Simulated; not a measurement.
## Unnamed-code run on Rb2Te (Fm-3m, 3 atoms in the cell): self-consistent single point

Method: HSE06, default PAW files made with PBE (plane waves; the unnamed code).

This input was run:

Input for the unnamed code:
```yaml
crystal:
  lattice:
    - [0.000000, 4.345322, 4.345322]
    - [4.345322, 0.000000, 4.345322]
    - [4.345322, 4.345322, 0.000000]
  atoms:
    - { symbol: Rb, position_ang: [2.172661, 2.172661, 2.172661] }
    - { symbol: Rb, position_ang: [6.517983, 6.517983, 6.517983] }
    - { symbol: Te, position_ang: [0.000000, 0.000000, 0.000000] }
basis:
  ecutwfc: 30.9 Ry
kpoints:
  mp_grid: { grid: [5, 5, 5] }
hamiltonian:
  xc: hse06
  pseudopotentials: { kind: paw }
scf:
  occupations: { method: fixed }
output:
  forces: true
  eigenvalues: true
  stress: true
```

Log, with long lists cut:

```
WARN output.stress: scf.convergence.dr2_threshold = 1e-7 eV (the SCF's general default) is looser than the 3e-10 eV advised for a printed stress (1e-10 eV for …
WARN output.stress: scf.exx.energy_threshold = 1e-6 eV is looser than the 3e-8 eV advised for a stress under a hybrid functional (1e-8 eV for each atom of the …
WARN dft: RAYON_NUM_THREADS=1 ignored (pool sized by the plan → 1); use --threads N
Pseudopotentials: kind: paw
Pseudopotential: Rb, paw, valence charge 9
Pseudopotential: Te, paw, valence charge 16
davidson cushion auto → on  (no smearing: the cushion is to keep the highest requested band from converging to the state above it …
Crystal: 3 atoms, lattice volume = 164.095 Å³
Basis set: ecut = 420.4159175005146 eV, 3215 PW (Γ), exchange–correlation on 90×90×90 points (8 copies of the dense FFT grid, shifted against one another)
Bands: 21, of which v1, the nominal top of the filled ones, is band 17 counted from 1 (16 counted from 0)
Symmetry: 48 space group operations
Space group: Fm-3m (ITA 225), of the structure as read, at distance tolerance 5.5e-5 Å
k-points: 10 of 125
PAW frozen core: Rb, regenerated for the run's functional, and the local potential with it
PAW frozen core: Te, regenerated for the run's functional, and the local potential with it
Initial density: superposition of atomic densities (neutral atoms: chi_scale 0, normalization atom), corrected by the library's trained network
Initial wavefunctions: pseudopotential atomic-orbital guess
Eigensolver: davidson
Functional: x = pbe(κ = 0.804, μ = 0.2195149727645171), c = pbe(β = 0.06672455060314922), warm-up for x = pbe(κ = 0.804, μ = 0.2195149727645171) + 0.25 (exact − pbe) at short range (hse, ω = 0.20786987370883472 Å⁻¹), c = pbe(β = [...]
   [... inner SCF lines left out ...]
SCF 1 stopped early in 3 iterations: F = -13517.685060 eV  dr2 = 5.65e-6
Functional: x = pbe(κ = 0.804, μ = 0.2195149727645171) + 0.25 (exact − pbe) at short range (hse, ω = 0.20786987370883472 Å⁻¹), c = pbe(β = 0.06672455060314922); HSE06 as pw.x's `hse` composes it (authors' and Libxc's form: `xc: wpbeh`)
Exchange kernel: α = 0.2500, screened, ω = 0.2079 Å⁻¹, Wigner–Seitz truncation, v(0) = 1046.9291 eV·Å³, q-mesh 5×5×5, nearest image of the exchange supercell L = 30.73 Å, pair-density grid 24×24×24, without the augmentation charges, whose exchange [...]
SCF 2 stopped early in 7 iterations: F = -13527.311333 eV  dr2 = 1.17e-7
hybrid outer 1: dexx = +4.134e-3 eV, tail = 4.51e-5 eV
Exchange kernel: α = 0.2500, screened, ω = 0.2079 Å⁻¹, Wigner–Seitz truncation, v(0) = 1046.9291 eV·Å³, q-mesh 5×5×5, nearest image of the exchange supercell L = 30.73 Å, pair-density grid 24×24×24, without the augmentation charges, whose exchange [...]
SCF 3 converged in 4 iterations: F = -13527.311384 eV  dr2 = 4.88e-10
hybrid outer 2: dexx = +9.205e-8 eV, tail = 3.46e-9 eV, Δε = 1.22e-3 eV (about 3.26e-5 eV left of the loop's levels)
solve of the band table under the exchange operator …
hybrid SCF converged: 2 outer / 11 inner (+3 warm-up), last move |dexx| = 9.20e-8 eV, tail = 3.46e-9 eV
Stability not checked (fock_operator)
Free energy (F): -13527.311384 eV
Frozen-core exchange: fock
Harris-Foulkes:  -13527.311384 eV  (|F-HF|=8.73e-11)
Internal energy: -13527.311384 eV  (E = F + TS)
E sigma→0 (E₀):  -13527.311384 eV
Fermi energy:    1.974651 eV
--- Per-component energies (eV) ---
  E_band       = -568.583218
  E_kinetic    = 565.665807
  E_local      = -3156.893607  (includes V_loc(G=0)·N_el)
  E_nonlocal   = 33.827065
  E_hartree    = 1442.358531
  E_xc         = -310.518307
  E_vxc        = -303.177647  (∫ρ·V_xc dr)
  E_exx        = -84.918864  (= α·E_x^exact, valence–valence)
  E_paw        = -9899.268710  (= ΣΔE_a)
  E_vpaw       = -422.884617  (= ΣTr[D̂ρ^β])
  E_aug_tail   = -0.000173  (compensation charges beyond the density's cutoff)
  E_ewald      = -2116.644210
  E_core_change = -0.918914  (= ΣΔE_core)
  E_smearing   = -0.000000  (= −TS)
  E_closure    = -0.000001  (closes the sum)
  Σ components = -13527.311384   (vs F -13527.311384, Δ=0.00e0)
--- Forces (eV/Å), atoms counted from 1 ---
  atom   1  Rb     0.00000000    -0.00000000     0.00000000
   [... zero for the other atoms too ...]
  max |Σ_I F_I| component: 1.85e-17 eV/Å
--- Stress (GPa, compression-positive) ---
       -0.511987      -0.000000      -0.000000
       -0.000000      -0.511987      -0.000000
       -0.000000      -0.000000      -0.511987
  P = ⅓ Tr σ = -0.5120 GPa (-5.120 kbar)
  The stress holds the Pulay correction. Without it, at fixed plane waves, as pw.x and ABINIT print it: P = -0.5181 GPa
--- Band table (eV; the first three rows and the last of 10) ---
  k-point 0: bands = ["-34.4288", "-34.4288", "-34.4288", "-34.4258", "-34.4258", "-26.5848", "-26.5527", "-9.5850", "-9.5850", "-9.5850", "-9.4307", "-9.4307", "-9.4307", "-7.2657", "1.8289", "1.8289", "1.8289", "4.5493", "7.2450", "7.2450", "9.1332"]
  k-point 1: bands = ["-34.4288", "-34.4288", "-34.4288", "-34.4258", "-34.4258", "-26.5816", "-26.5557", "-9.5827", "-9.5722", "-9.5722", "-9.4757", "-9.4471", "-9.4471", "-7.2014", "1.6335", "1.8628", "1.8628", "5.1842", "7.2780", "7.2780", "8.3481"]
  k-point 2: bands = ["-34.4288", "-34.4288", "-34.4288", "-34.4258", "-34.4258", "-26.5734", "-26.5635", "-9.6003", "-9.5371", "-9.5371", "-9.5213", "-9.4882", "-9.4882", "-7.1047", "1.4445", "1.9183", "1.9183", "6.1704", "7.1424", "7.4159", "7.4159"]
  k-point 9: bands = ["-34.4288", "-34.4288", "-34.4288", "-34.4258", "-34.4258", "-26.5710", "-26.5656", "-9.7173", "-9.6318", "-9.5499", "-9.4885", "-9.4127", "-9.4004", "-7.0567", "1.5068", "1.7411", "1.9627", "5.9735", "7.2557", "7.3258", "7.9760"]
```

The run converged, with 14 iterations in all over 3 SCF loops.

The starting cell comes from a database of computed structures (which also holds hypothetical and non-ambient phases and stackings), without a prior relaxation at this level. Its lattice was rescaled by a random factor within 2.5 % of one. Spin-orbit coupling is off. The unnamed code's pressure includes its estimate of the finite-basis (Pulay) stress.

Cost on one core of a shared machine: roughly 2 min.
